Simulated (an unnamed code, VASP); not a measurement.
**AlN in two plane-wave programs**

Aim: how closely do two programs agree when they are given the same cell, functional and k mesh?

Calculated with the unnamed code; plane waves, with VASP 6.6.1 beside it; relaxation of cell and atoms at r2SCAN.

**1. The structure**

The structure is hexagonal, space group P6_3mc (No. 186). The conventional cell has a = 3.110 Å, b = 3.110 Å, c = 4.980 Å, α = 90.00°, β = 90.00°, γ = 120.00°. Nearest to Al lie 4 N at 1.89 to 1.90 Å. Nearest to N lie 4 Al at 1.89 to 1.90 Å. Farther neighbours and most contacts between anions are not listed.

Coordinates:

```cif
data_structure
_symmetry_space_group_name_H-M 'P6_3mc'
_symmetry_Int_Tables_number 186
_cell_length_a 3.1100
_cell_length_b 3.1100
_cell_length_c 4.9800
_cell_angle_alpha 90.000
_cell_angle_beta 90.000
_cell_angle_gamma 120.000
_cell_volume 41.71
loop_
_atom_site_label
_atom_site_type_symbol
_atom_site_symmetry_multiplicity
_atom_site_Wyckoff_symbol
_atom_site_fract_x
_atom_site_fract_y
_atom_site_fract_z
_atom_site_occupancy
Al1 Al 2 b 0.66667 0.33333 0.00000 1
N1 N 2 b 0.66667 0.33333 0.38200 1
```

**2. VASP: relaxation of cell and atoms, r2SCAN**

The relaxed volume is the usual yardstick between codes: its relative difference is about their pressure difference at one cell divided by the bulk modulus.

Lines of VASP's logs that name or quote its potential files are left out.

Contents of run.py:

```python
import numpy as np
from ase.calculators.vasp import Vasp
from ase.io import read

atoms = read('AlN.cif')

calc = Vasp(
    xc='r2scan',
    pp='PBE',
    prec='Accurate',
    encut=520,
    ediff=1e-06,
    nelm=100,
    ismear=-1,
    sigma=0.05,
    lreal=False,
    algo='Normal',
    lasph=True,
    nbands=14,
    lorbit=11,
    lwave=False,
    lcharg=False,
    kpar=4,
    ibrion=2,
    nsw=60,
    isif=3,
    ediffg=-0.01,
    pp_version='64',
    setups={'Al': '', 'N': ''},
    kpts=(9, 9, 5),
    gamma=True,
    txt='vasp.out',
)
atoms.calc = calc

print("energy (eV):", round(atoms.get_potential_energy(), 6))
print("Fermi level (eV):", round(calc.get_fermi_level(), 4))
print("forces (eV/A):")
print(np.round(atoms.get_forces(), 4))
print("stress (GPa, Voigt, tension positive):", np.round(atoms.get_stress() * 160.21766, 3))
print("cell (A, degrees):", np.round(atoms.cell.cellpar(), 4))
print("volume (A^3):", round(atoms.get_volume(), 4))
print("positions:")
print(np.round(atoms.get_scaled_positions(), 5))
```

Contents of AlN.cif:

```cif
data_AlN
_cell_length_a 3.11000000
_cell_length_b 3.11000000
_cell_length_c 4.98000000
_cell_angle_alpha 90.00000000
_cell_angle_beta 90.00000000
_cell_angle_gamma 120.00000000
_space_group_name_H-M_alt 'P1'
_space_group_name_Hall 'P 1'
_space_group_IT_number 1
loop_
_space_group_symop_operation_xyz
'x,y,z'
loop_
_atom_site_label
_atom_site_type_symbol
_atom_site_symmetry_multiplicity
_atom_site_Wyckoff_symbol
_atom_site_fract_x
_atom_site_fract_y
_atom_site_fract_z
_atom_site_occupancy
Al1 Al 1 a 0.6666666667 0.3333333333 0.0000000000 1
Al2 Al 1 a 0.3333333333 0.6666666667 0.5000000000 1
N1 N 1 a 0.6666666667 0.3333333333 0.3820000000 1
N2 N 1 a 0.3333333333 0.6666666667 0.8820000000 1
```

The projector-augmented-wave data sets are Al and N (PBE family, release 64).

Run with:

```console
> export ASE_VASP_COMMAND="mpirun -np 4 vasp_std"
> python run.py
```

Numbers of over 12 decimals in the logs are rounded to 6 here.

What it wrote:

```text
energy (eV): -38.456479
Fermi level (eV): 6.8804
forces (eV/A):
[[-0.     -0.      0.0073]
 [ 0.     -0.      0.0073]
 [-0.      0.     -0.0073]
 [-0.      0.     -0.0073]]
stress (GPa, Voigt, tension positive): [ 0.088  0.088  0.011  0.    -0.    -0.   ]
cell (A, degrees): [  3.1057   3.1057   4.9739  90.      90.     120.    ]
volume (A^3): 41.5475
positions:
[[6.6667e-01 3.3333e-01 7.0000e-05]
 [3.3333e-01 6.6667e-01 5.0007e-01]
 [6.6667e-01 3.3333e-01 3.8193e-01]
 [3.3333e-01 6.6667e-01 8.8193e-01]]
```

The INCAR that ASE wrote:

```
ENCUT = 520.000000
SIGMA = 0.050000
EDIFF = 1.00e-06
EDIFFG = -1.00e-02
ALGO = Normal
METAGGA = R2SCAN
PREC = Accurate
IBRION = 2
ISIF = 3
ISMEAR = -1
KPAR = 4
LORBIT = 11
NBANDS = 14
NELM = 100
NSW = 60
LASPH = .TRUE.
LCHARG = .FALSE.
LWAVE = .FALSE.
LREAL = .FALSE.
```

ASE turned this into the KPOINTS:

```
KPOINTS created by Atomic Simulation Environment
0
Gamma
9 9 5
0 0 0
```

Parts of OUTCAR (step 2):

```text
ion  position               nearest neighbor table
   1  0.667  0.333  0.000-   4 1.89   4 1.89   4 1.89   3 1.90   2 3.07   2 3.07   2 3.07   2 3.07
                             2 3.07   2 3.07
   2  0.333  0.667  0.500-   3 1.89   3 1.89   3 1.89   4 1.90   1 3.07   1 3.07   1 3.07   1 3.07
                             1 3.07   1 3.07
   3  0.667  0.333  0.382-   2 1.89   2 1.89   2 1.89   1 1.90
   4  0.333  0.667  0.882-   1 1.89   1 1.89   1 1.89   2 1.90

  LATTYP: Found a hexagonal cell.
 ALAT       =     3.1100000000
 C/A-ratio  =     1.6012861736

 Subroutine GETGRP returns: Found 12 space group operations
 (whereof  6 operations were pure point group operations)

The static configuration has the point symmetry C_3v.
 The point group associated with its full space group is C_6v.

 Found     36 irreducible k-points:

   k-points           NKPTS =     36   k-points in BZ     NKDIM =     36   number of bands    NBANDS=     14

   dimension x,y,z NGX =    24 NGY =   24 NGZ =   40
   dimension x,y,z NGXF=    48 NGYF=   48 NGZF=   80

   ENCUT  =  520.0 eV  38.22 Ry    6.18 a.u.   5.78  5.78  9.26*2*pi/ulx,y,z

   NELECT =      16.0000    total number of electrons

 k-points in reciprocal lattice and weights: KPOINTS created by Atomic Simulation Env
   0.00000000  0.00000000  0.00000000       0.002
   0.11111111  0.00000000  0.00000000       0.015
   0.22222222  0.00000000  0.00000000       0.015
   0.33333333  0.00000000  0.00000000       0.015
   0.44444444  0.00000000  0.00000000       0.015
   0.11111111  0.11111111  0.00000000       0.015
   0.22222222  0.11111111  0.00000000       0.030
   0.33333333  0.11111111  0.00000000       0.030
   0.44444444  0.11111111  0.00000000       0.015
[...]
0.33333333  0.22222222  0.40000000       0.059
   0.33333333  0.33333333  0.40000000       0.010

 average (electrostatic) potential at core
       1 -74.4982       2 -74.4982       3 -62.7114       4 -62.7114

 E-fermi :   6.8804

 k-point     1 :       0.0000    0.0000    0.0000
  band No.  band energies     occupation
    ...
      4       5.0437      2.00000
      5       5.0437      2.00000
      6       5.7066      2.00000
      7       5.7066      2.00000
      8       5.9395      2.00000
      9      10.8688      0.00000
     10      13.4825      0.00000
     11      17.5693      0.00000
     12      17.9832      0.00000
     13      17.9832      0.00000
    ...

 k-point     2 :       0.1111    0.0000    0.0000
  band No.  band energies     occupation
    ...
      4       4.3434      2.00000
      5       4.8425      2.00000
      6       5.0396      2.00000
      7       5.6796      2.00000
      8       5.8673      2.00000
      9      11.5534      0.00000
     10      14.1008      0.00000
     11      16.8103      0.00000
     12      17.0516      0.00000
     13      18.4624      0.00000
    ...

 k-point     3 :       0.2222    0.0000    0.0000
  band No.  band energies     occupation
    ...
      4       2.8316      2.00000
      5       3.7680      2.00000
      6       4.4281      2.00000
      7       5.5493      2.00000
      8       5.6023      2.00000
      9      12.6977      0.00000
     10      14.5675      0.00000
     11      15.1229      0.00000
     12      16.7420      0.00000
     13      18.6459      0.00000
    ...

  Total       -0.0227252     -0.0227252     -0.0029682      0.0000000     -0.0000000      0.0000000
  in kB       -0.8763427     -0.8763427     -0.1144611      0.0000000     -0.0000000      0.0000000
  external PRESSURE =      -0.6223821 kB  Pullay stress =       0.0000000 kB

  energy-cutoff  :      520.00
  volume of cell :       41.55
      direct lattice vectors                 reciprocal lattice vectors
     3.105694192  0.000000000  0.000000000     0.321989204  0.185900553  0.000000000
    -1.552847096  2.689610067  0.000000000    -0.000000000  0.371801107  0.000000000
     0.000000000 -0.000000000  4.973894790     0.000000000  0.000000000  0.201049689

 POSITION                                       TOTAL-FORCE (eV/Angst)
 -----------------------------------------------------------------------------------
      1.55285      0.89654      0.00034        -0.000000     -0.000000      0.007292
     -0.00000      1.79307      2.48729         0.000000     -0.000000      0.007292
      1.55285      0.89654      1.89969        -0.000000      0.000000     -0.007292
     -0.00000      1.79307      4.38663        -0.000000      0.000000     -0.007292
 -----------------------------------------------------------------------------------
    total drift:                               -0.000000     -0.000000     -0.018418

  FREE ENERGIE OF THE ION-ELECTRON SYSTEM (eV)
  ---------------------------------------------------
  free  energy   TOTEN  =       -38.4564790840 eV

  energy  without entropy=      -38.4564790839  energy(sigma->0) =      -38.45647908

 reached required accuracy - stopping structural energy minimisation

 total charge
# of ion       s       p       d       tot
------------------------------------------
    1        0.368   0.451   0.000   0.818
    2        0.368   0.451   0.000   0.818
    3        1.230   2.675   0.000   3.905
    4        1.230   2.675   0.000   3.905
--------------------------------------------------
tot          3.196   6.250   0.000   9.446

[... 3 further parts left out ...]
```

**3. The unnamed code: relaxation of cell and atoms, r2SCAN**

The unnamed code runs on its default PAW (the set named soft_2) files.

The same cell, functional, mesh and smearing now go to the unnamed code, which takes its cutoff from its data sets.

Contents of input.yaml:

```yaml
crystal:
  lattice:
    - [3.11, 0.0, 0.0]
    - [-1.555, 2.6933390058, 0.0]
    - [0.0, 0.0, 4.98]
  atoms:
    - { symbol: Al, position: [0.6666666667, 0.3333333333, 0.0] }
    - { symbol: Al, position: [0.3333333333, 0.6666666667, 0.5] }
    - { symbol: "N", position: [0.6666666667, 0.3333333333, 0.382] }
    - { symbol: "N", position: [0.3333333333, 0.6666666667, 0.882] }
hamiltonian:
  xc: r2scan
  pseudopotentials: { kind: paw }
kpoints:
  mp_grid: { grid: [9, 9, 5] }
scf:
  occupations: { method: fermi_dirac, width: 0.05 }
relax:
  f_tol: 0.01
  max_steps: 60
  cell: { stress_tol: 0.05 }
output:
  forces: true
  stress: true
```

Run with:

```console
> dft run input.yaml --threads 4 --pin off --max-ram 9216MiB --backend cpu --events-out ev --progress --plain --runs-dir out
```

What it wrote:

```text
Engine: dft, aarch64-unknown-linux-gnu
Pseudopotentials: kind: paw
Pseudopotential: Al, paw, valence charge 3, recommended cutoff 500 eV (meta_gga), Al.paw
Pseudopotential: N, paw, valence charge 5, recommended cutoff 500 eV (meta_gga), N.paw
Functional definition: r2SCAN
  parameter k0 = 0.174
  parameter k1 = 0.065
  parameter a1 = 4.9479
  exchange = r2scan_x(k0 = k0, k1 = k1, a1 = a1)
  correlation = r2scan_c
Crystal: 4 atoms, lattice volume = 41.714 Å³
Basis set: ecut = 500 eV, 1087 PW (Γ), exchange–correlation on 96×96×160 points (64 copies of the dense FFT grid, shifted against one another)
Bands: 12, of which v1, the nominal top of the filled ones, is band 8 counted from 1 (7 counted from 0)
Symmetry: 12 space group operations
Space group: P63mc (ITA 186), of the structure as read, at distance tolerance 3.5e-5 Å
k-points: 36 of 405 (time reversal used)
Non-local potential: Al, projectors of the file, l = 0: 2, l = 1: 2, l = 2: 1
Non-local potential: N, projectors of the file, l = 0: 2, l = 1: 2, l = 2: 1
PAW form: soft (Blöchl's): semilocal exchange-correlation on the pseudo side does not see the compensation charge
PAW frozen core: Al, regenerated for the run's functional (the file was generated under x = pbe(κ = 0.804, μ = 0.219515), c = pbe(β = 0.066725))
PAW frozen core: N, regenerated for the run's functional (the file was generated under x = pbe(κ = 0.804, μ = 0.219515), c = pbe(β = 0.066725))
PAW one-centre angular grid: Al, 302 points (default); XC on 160 Gauss nodes
PAW one-centre angular grid: N, 302 points (default); XC on 160 Gauss nodes
Initial density: superposition of atomic densities (neutral atoms: chi_scale 0, normalization atom), corrected by the library's trained network
Initial wavefunctions: pseudopotential atomic-orbital guess
Functional: x = r2scan, c = r2scan; τ floored in thin density (d = 2e-4 eV/Å³)
SCF iter   1: F=—  HF=-1856.828368 eV  |F-HF|=—  |Δ(HF+E_count)|=         —  Δρ=6.54e-3  dr2=1.76e-2  dr2_τ=3.12e-1  ethr=1.77e-3  ⟨swp⟩=5.6  Hψ=2850  notcnv=0
preconditioner: auto → none  [insulator: Δε(μ)=4.752 eV  Ē_g=14.212 eV  σ=0.050 eV  W_gap=1.00  n_scr=2 (ndim 8)  ℏωp=23.0 eV  f_vac=0.000  D(μ)=0.00/eV (n_scr^D=0)  ε∞_Penn≈3.6]
SCF iter   2: F=—  HF=-1856.970514 eV  |F-HF|=—  |Δ(HF+E_count)|=   1.42e-1  Δρ=4.51e-3  dr2=3.83e-3  dr2_τ=2.94e-4  ethr=1.10e-4  ⟨swp⟩=2.6  Hψ=1187  notcnv=0
SCF iter   3: F=—  HF=-1856.970183 eV  |F-HF|=—  |Δ(HF+E_count)|=   3.31e-4  Δρ=6.72e-4  dr2=1.39e-4  dr2_τ=5.99e-5  ethr=2.39e-5  ⟨swp⟩=1.2  Hψ=444  notcnv=0
SCF iter   4: F=—  HF=-1856.970171 eV  |F-HF|=—  |Δ(HF+E_count)|=   1.21e-5  Δρ=1.89e-4  dr2=1.57e-5  dr2_τ=9.13e-7  ethr=8.70e-7  ⟨swp⟩=2.1  Hψ=678  notcnv=0
SCF iter   5: F=—  HF=-1856.970166 eV  |F-HF|=—  |Δ(HF+E_count)|=   4.64e-6  Δρ=4.52e-5  dr2=9.99e-7  dr2_τ=1.02e-7  ethr=9.79e-8  ⟨swp⟩=2.0  Hψ=701  notcnv=0
SCF iter   6: F=—  HF=-1856.970166 eV  |F-HF|=—  |Δ(HF+E_count)|=   2.80e-8  Δρ=2.12e-5  dr2=2.22e-7  dr2_τ=4.26e-9  ethr=6.25e-10  ⟨swp⟩=4.0  Hψ=1440  notcnv=0
SCF iter   7: F=-1856.970166 eV  HF=-1856.970166 eV  |F-HF|=9.18e-9  |Δ(HF+E_count)|=   2.17e-8  Δρ=5.92e-6  dr2=1.72e-8  dr2_τ=3.92e-10  ethr=6.25e-10  ⟨swp⟩=4.0  Hψ=1365  notcnv=0
SCF 1 converged in 7 iterations: F = -1856.970166 eV  dr2 = 1.72e-8
  greatest PAW one-centre occupation: 0.794 electrons in one spin orbital (limit 2), on the N atom at site 2 (counted from 0), in its partial waves of l = 0
relax step   1: F+E_penalty+E_count = -1856.97016589 eV  Δ(F+E_penalty+E_count) = +0.000e0 eV  max|allowed force component| = 1.724e-2 eV/Å  Δτ_max = 0.0000 Å  P = -0.518 GPa  Ω = 41.714 Å³  (7 SCF iters, dr2 threshold 1.00e-7 eV, accepted)
[...]
relax step   2: F+E_penalty+E_count = -1856.97033160 eV  Δ(F+E_penalty+E_count) = -1.657e-4 eV  max|allowed force component| = 1.169e-2 eV/Å  Δτ_max = 0.0005 Å  P = -0.249 GPa  Ω = 41.662 Å³  energy of the carried Pulay correction = +1.244e-5 eV  (3 SCF iters, dr2 threshold 4.00e-7 eV, accepted)
[...]
relax step   3: F+E_penalty+E_count = -1856.97039148 eV  Δ(F+E_penalty+E_count) = -5.988e-5 eV  max|allowed force component| = 2.618e-3 eV/Å  Δτ_max = 0.0004 Å  P = +0.010 GPa  Ω = 41.612 Å³  energy of the carried Pulay correction = +2.456e-5 eV  (4 SCF iters, dr2 threshold 2.14e-7 eV, accepted)
[...]
relax step   4: F+E_penalty+E_count = -1856.97036440 eV  Δ(F+E_penalty+E_count) = +2.709e-5 eV  max|allowed force component| = 2.631e-3 eV/Å  Δτ_max = 0.0000 Å  P = +0.010 GPa  Ω = 41.612 Å³  stress off target by 1.76e-2 GPa  SCF on the basis re-selected at this cell (its energy is not comparable with the rows above)  (4 SCF iters)
basis re-selected at this cell: Δ(F+E_penalty+E_count) = +2.709e-5 eV, ΔP = +0.000 GPa vs the last step (what re-selecting the basis moved, of the pressure what is left beyond the Pulay correction that the steps carried, after the strain that the cell walked since its last selection, with what the two solves' SCF thresholds leave and, on support functions, any second-order correction that the steps lacked; it is no m [...]
SCF converged after 4 iterations
Free energy (F): -1856.970364 eV
Harris-Foulkes:  -1856.970364 eV  (|F-HF|=4.09e-12)
Internal energy: -1856.970364 eV  (E = F + TS)
E sigma→0 (E₀):  -1856.970364 eV
Fermi energy:    9.393424 eV
--- Per-component energies (eV) ---
  E_band       = 23.152294
  E_kinetic    = 321.370799
  E_local      = -448.693706  (includes V_loc(G=0)·N_el)
  E_nonlocal   = 108.523159
  E_hartree    = 157.349228
  E_xc         = -197.825528
  E_vxc        = -238.490636  (∫ρ·V_xc dr)
  E_paw        = -1204.936333  (= ΣΔE_a)
  E_vpaw       = -47.058821  (= ΣTr[D̂ρ^β])
  E_aug_tail   = 0.000038  (compensation charges beyond the density's cutoff)
  E_vtau       = 12.803095  (kinetic-family band-sum trace: ∫τ·v_τ [+ j·A + Jᵃ·Aᵃ] dr)
  E_ewald      = -592.578677
  E_core_change = -0.179345  (= ΣΔE_core)
  E_smearing   = -0.000000  (= −TS)
  E_closure    = 0.000000  (closes the sum)
  Σ components = -1856.970364   (vs F -1856.970364, Δ=0.00e0)
--- Forces (eV/Å), atoms counted from 1 ---
  atom   1  Al    -0.00000000    -0.00000000     0.00264219
  atom   2  Al     0.00000000     0.00000000     0.00264219
  atom   3  N     -0.00000000     0.00000000    -0.00261935
  atom   4  N      0.00000000    -0.00000000    -0.00261935
  max |Σ_I F_I| component: 4.57e-5 eV/Å
--- Stress (GPa, compression-positive) ---
        0.017575       0.000000       0.000000
        0.000000       0.017575       0.000000
        0.000000       0.000000      -0.004990
  P = ⅓ Tr σ = 0.0101 GPa (0.101 kbar)
--- Relaxed structure (3 steps of the walk, 3 accepted, 1 SCFs on fresh bases) ---
  F+E_penalty+E_count = -1856.97036440 eV   max|allowed force component| = 2.631e-3 eV/Å   (the final SCF, on the basis selected at the relaxed cell)
  cell:  # Å, volume = 41.6117 Å³
    - [3.106700, 0.0, 0]
    - [-1.553350, 2.690481, 0]
    - [0, 0.0, 4.978357]
  atoms:
    - { symbol: Al, position: [0.666667, 0.333333, 0.000170893] }
    - { symbol: Al, position: [0.333333, 0.666667, 0.500171] }
    - { symbol: N, position: [0.666667, 0.333333, 0.381829] }
    - { symbol: N, position: [0.333333, 0.666667, 0.881829] }
```

The job ended after 4.4 s (4 threads of Arm Neoverse V1, shared host; peak memory 0.43 GiB).

**4. Differences**

Known differences besides the potentials themselves: VASP keeps PBE cores, the unnamed code makes them for the functional; both relaxations stop at a tolerance, which leaves soft axes loose, and VASP keeps its plane-wave basis; the cutoff is 500 eV in the unnamed code and 520 eV in VASP; the unnamed code adds a Pulay correction to the stress that steers its cell, VASP none. Total energies have different zeros and are not compared.

The two programs side by side:

```csv
quantity,unnamed code,VASP,difference
volume (Å³),41.61,41.55,+0.15 %
"edge a after relaxation, in the typed setting (Å)",3.107,3.106,+0.03 %
"edge c after relaxation, in the typed setting (Å)",4.978,4.974,+0.09 %
```

The walks stopped with 0.01 GPa left in the unnamed code and -0.06 GPa in VASP; each walk ends within a tolerance, so the volume difference is uncertain by about these residues over the bulk modulus, most in soft cells.

**5. Outcome**

```json
{"difference in volume (relaxation of cell and atoms, r2SCAN)": "0.15 %"}
```

In words: The difference in volume is 0.15 % (relaxation of cell and atoms, r2SCAN), within the 1.2 % picked in this series as the mark of a large difference, as far as the stopping tolerances let one tell. Such differences can come from data sets, numerical settings and the points named under the comparisons, not from the functional's error against experiment.

[Lines on the potential files, build, host, timing and source positions are cut from VASP's logs without a mark.]

[Logs are printed without paths, hosts, clocks, repeated set-up lines and the standing remarks that a program may print on its own settings, such as how far it seeks lower states.]

[Hosts, paths, dates, database ids (printed as entryN), source tags and the programs' standing remarks are cut or masked in the printed files.]
